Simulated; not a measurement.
Dissociation curve of SMILES ClC. The C1–Cl5 bond (C1 also carries H, H, H; Cl5 carries nothing else) is stretched with both fragments frozen at the PBE0/def2-TZVP optimised geometry.

UMP2 = MP2 on UHF/cc-pVTZ, frozen core; MRCISD+Q = FIC MRCISD+Q on CASSCF(2,2)/cc-pVTZ, frozen core run with an electronic-structure code.

Energies relative to the lowest point of each curve near equilibrium, in mEh:

| R / Å | UMP2 |
|---|---|
| 1.44 | 88.9 |
| 1.71 | 2.2 |
| 1.77 | 0.0 |
| 1.85 | 2.0 |
| 1.87 | 3.1 |
| 1.96 | 10.8 |
| 2.70 | 125.2 |
| 2.95 | 137.8 |
| 3.23 | 144.4 |
| 3.89 | 149.1 |
| 4.37 | 150.0 |
| 6.28 | 150.6 |

**Question.** Estimate the MRCISD+Q values at these points.

**Answer.** 1.44: 91.8; 1.71: 2.8; 1.77: 0.0; 1.85: 1.2; 1.87: 2.1; 1.96: 8.8; 2.70: 94.9; 2.95: 114.3; 3.23: 127.5; 3.89: 138.2; 4.37: 139.8; 6.28: 140.6 (mEh).

The unrestricted determinant behind UMP2 is spin-contaminated at 2.43 to 6.28 Å (<S²> up to 1.0, against 0.00 for a pure singlet).
